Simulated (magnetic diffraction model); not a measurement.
## Ce₂Pd₂Pt below its ordering temperature

Space group Cmmm (no. 65), a = 10.5940 Å, b = 10.7120 Å, c = 3.7570 Å.

```csv
site,atom,x,y,z
4e,Pt,1/4,1/4,0
4j,Ce,1/2,0.1819,1/2
4h,Ce,0.8205,0,1/2
4i,Pd,1/2,0.6253,0
4g,Pd,0.3741,0,0
```

This is a made-up structure (elements placed in a structure type, unrelaxed), so the numbers test the method and describe no known phase.

Only Ce is taken to order (form factors of Ce3+); orders and moment sizes are assumed, and not adapted to the symmetry. Radiation: neutrons of λ = 1.909 Å, 5° to 55°; isotropic B of 0.47 Å² (Pt), 0.39 Å² (Ce) and 0.56 Å² (Pd). The intensities are simulated: I ∝ L Σ (|F_N|² + |F_M⊥|²) for unpolarised neutrons, with F_M = 2.695 fm/μB × Σ f(s) S exp(2πi Q·r) exp(−B s²) at Q = H ± k (one set where k and −k are equivalent), only the part normal to Q counting and L = 1/(sin²θ cos θ). For collinear order S is the moment m, which repeats by lattice and centring translations R with the sign exp(−2πi k·R). Form factors are spin-only for 3d ions and dipole or tabulated for f ions, scattering lengths are Sears's of 1992, and absorption is left out. A label names one of the reflections at its angle. The strongest nuclear line in the range is 100, and lines under 0.2 are left out.

Above the ordering temperature:

```tsv
2θ (°)	index	I
20.53	(0 2 0)	1.7
20.76	(2 0 0)	1.5
29.36	(2 2 0)	4.2
29.44	(0 0 1)	27.0
32.77	(1 3 0)	0.8
33.07	(3 1 0)	0.9
36.16	(0 2 1)	7.8
36.30	(2 0 1)	8.2
41.76	(0 4 0)	19.3
42.06	(2 2 1)	100.0
42.25	(4 0 0)	18.1
44.62	(1 3 1)	82.0
44.85	(3 1 1)	81.8
47.08	(2 4 0)	61.2
47.41	(4 2 0)	62.6
51.91	(0 4 1)	4.1
52.33	(4 0 1)	4.5
54.07	(1 5 0)	13.6
54.67	(5 1 0)	12.8
```

Below it (cell unchanged):

```tsv
2θ (°)	I
14.56	22.4
20.53	1.7
20.76	5.7
29.36	9.1
29.44	32.0
32.77	1.1
32.99	14.1
33.07	13.2
36.16	14.4
36.30	10.7
41.76	19.3
42.06	106.5
42.25	18.2
44.62	83.0
44.69	2.0
44.85	94.7
47.08	62.1
47.41	64.3
51.91	5.9
52.33	4.6
54.07	13.6
54.42	3.2
54.67	16.1
```

**Question.** Find the propagation vector, then choose among these models:
A. collinear moments along [110], 2 μB on Ce; signs + at (1/2, 0.1819, 1/2), − at (1/2, 0.8181, 1/2), + at (0.8205, 0, 1/2), + at (0.1795, 0, 1/2)
B. collinear moments along [010], 2 μB on Ce; signs + at (1/2, 0.1819, 1/2), − at (1/2, 0.8181, 1/2), + at (0.8205, 0, 1/2), + at (0.1795, 0, 1/2)
C. collinear moments along [110], 2 μB on Ce; signs + at (1/2, 0.1819, 1/2), − at (1/2, 0.8181, 1/2), + at (0.8205, 0, 1/2), − at (0.1795, 0, 1/2)
D. collinear moments along [010], 2 μB on Ce; signs + at (1/2, 0.1819, 1/2), − at (1/2, 0.8181, 1/2), + at (0.8205, 0, 1/2), − at (0.1795, 0, 1/2)

No line moves, and magnetic intensity falls on nuclear lines such as the one at 44.85°; new lines at (1 1 0), (1 1 1) and (3 3 0) have whole indices that obey the lattice centring, at places with no nuclear intensity to speak of, so the magnetic cell equals the chemical primitive cell: k = 0.

Magnetic intensity, observed (below minus above) and for each model:

| 2θ (°) | index | observed | A | B | C | D |
| --- | --- | --- | --- | --- | --- | --- |
| 14.56 | (1 1 0) | 22.4 | 22.2 | 22.4 | <0.2 | 36.4 |
| 20.53 | (0 2 0) | <0.2 | 8.3 | <0.2 | 3.0 | <0.2 |
| 29.36 | (2 2 0) | 4.9 | 4.9 | 4.9 | 11.7 | 5.9 |
| 29.44 | (0 0 1) | 5.0 | 5.0 | 5.0 | <0.2 | <0.2 |
| 32.99 | (1 1 1) | 14.1 | 14.1 | 14.1 | 20.4 | 23.0 |
| 33.07 | (3 1 0) | 12.3 | 6.9 | 12.3 | 4.4 | 6.2 |
| 36.16 | (0 2 1) | 6.6 | 8.2 | 6.6 | 3.0 | 2.4 |
| 44.85 | (3 1 1) | 12.8 | 9.8 | 12.8 | 5.5 | 6.4 |

Model B matches.

The absence at (0 2 0) is telling: Q lies along the moments there, so the part normal to Q vanishes.

The structure used: k = (0 0 0), collinear moments along [010], 2 μB on Ce; signs + at (1/2, 0.1819, 1/2), − at (1/2, 0.8181, 1/2), + at (0.8205, 0, 1/2), + at (0.1795, 0, 1/2).

[Logs are printed without paths, hosts, clocks, repeated set-up lines and the standing remarks that a program may print on its own settings, such as how far it seeks lower states.]
